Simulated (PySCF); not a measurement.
Gas-phase reaction: 6 SnH2F2 = 4 SnH3F + 2 SnF3 + F2

Energies from PySCF, thermal terms from the rigid-rotor harmonic-oscillator model, ideal gas at 1 bar. † marks an energy on the PBE0/def2-TZVP geometry and frequencies. MP2 freezes the core. Open shells (unrestricted): SnF3 (multiplicity 2); the rest are closed-shell singlets. Sn: scalar-relativistic def2 core potential, no spin-orbit coupling. SnH2F2, SnH3F, SnF3: computed as isolated molecules; such fragments, hydroxides, amides, oligomers or adducts are transient or little studied in the gas. MP2 isn't extrapolated to the basis-set limit; its ΔH°(298 K) is 851.3 kJ in def2-SVP and 876.0 kJ in def2-TZVPP. The harmonic model lacks anharmonicity and excited electronic states, which grow with temperature; levels with a mode under 35 cm⁻¹ are left out.

ΔH° and ΔS° at 298 K: BLYP/def2-TZVP† 751 kJ, 140 J/K; MP2/def2-TZVPP† 876 kJ, 140 J/K; PBE0/def2-SVP† 776 kJ, 140 J/K; r2SCAN/def2-TZVP† 805 kJ, 140 J/K; ωB97M-V/def2-TZVP† 828 kJ, 140 J/K.

### Question
With the heat capacities included, give log10 K (1 bar) at 500, 800, 1200, 1600, 2000 K from BLYP/def2-TZVP†, MP2/def2-TZVPP†, PBE0/def2-SVP†, r2SCAN/def2-TZVP†, ωB97M-V/def2-TZVP†.

### Answer
```json
[
 {"T (K)": "500", "BLYP/def2-TZVP†": "-71.2", "MP2/def2-TZVPP†": "-84.3", "PBE0/def2-SVP†": "-73.8", "r2SCAN/def2-TZVP†": "-76.9", "ωB97M-V/def2-TZVP†": "-79.3"},
 {"T (K)": "800", "BLYP/def2-TZVP†": "-41.9", "MP2/def2-TZVPP†": "-50.1", "PBE0/def2-SVP†": "-43.5", "r2SCAN/def2-TZVP†": "-45.5", "ωB97M-V/def2-TZVP†": "-47.0"},
 {"T (K)": "1200", "BLYP/def2-TZVP†": "-25.7", "MP2/def2-TZVPP†": "-31.2", "PBE0/def2-SVP†": "-26.8", "r2SCAN/def2-TZVP†": "-28.1", "ωB97M-V/def2-TZVP†": "-29.1"},
 {"T (K)": "1600", "BLYP/def2-TZVP†": "-17.7", "MP2/def2-TZVPP†": "-21.8", "PBE0/def2-SVP†": "-18.5", "r2SCAN/def2-TZVP†": "-19.5", "ωB97M-V/def2-TZVP†": "-20.2"},
 {"T (K)": "2000", "BLYP/def2-TZVP†": "-12.9", "MP2/def2-TZVPP†": "-16.2", "PBE0/def2-SVP†": "-13.5", "r2SCAN/def2-TZVP†": "-14.3", "ωB97M-V/def2-TZVP†": "-14.9"}
]
```
